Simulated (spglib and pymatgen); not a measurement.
Simulated powder pattern, Co Kα, λ = 1.79026 Å (kinematic, ideal powder, no thermal factors, no anomalous dispersion; the 14 strongest lines at most, above 1 %, up to 2θ = 90°):

```
2θ (°)  I/Imax (%)
------  ----------
16.53          9.3
27.15          3.7
38.78          1.7
42.42          3.9
47.98           30
51.09          100
56.00           17
58.81          4.0
59.73           15
66.80          6.1
70.20          3.6
72.70          6.7
76.79          2.0
89.53           31
```

**Question.** Pick the candidate that matches the pattern.
A) V3Ga2N, P4₁32 (No. 213), a = b = c = 6.6108 Å, α = β = γ = 90.00°
B) V4Ni2N, Fd-3m, origin choice 1 (No. 227), a = b = c = 10.7855 Å, α = β = γ = 90.00°
C) Ta4Ni2N, Fd-3m, origin choice 1 (No. 227), a = b = c = 11.6174 Å, α = β = γ = 90.00°

**Answer.** B, V4Ni2N, Fd-3m, origin choice 1 (No. 227), a = b = c = 10.7855 Å, α = β = γ = 90.00°

Other candidates: V3Ga2N, DFT-relaxed, Materials Project mp-1190661; Ta4Ni2N, DFT-relaxed, Materials Project mp-1192944.

Coordinates from mp-1193390 of the Materials Project (computed, not measured). By spglib and pymatgen, symprec 0.01 Å.
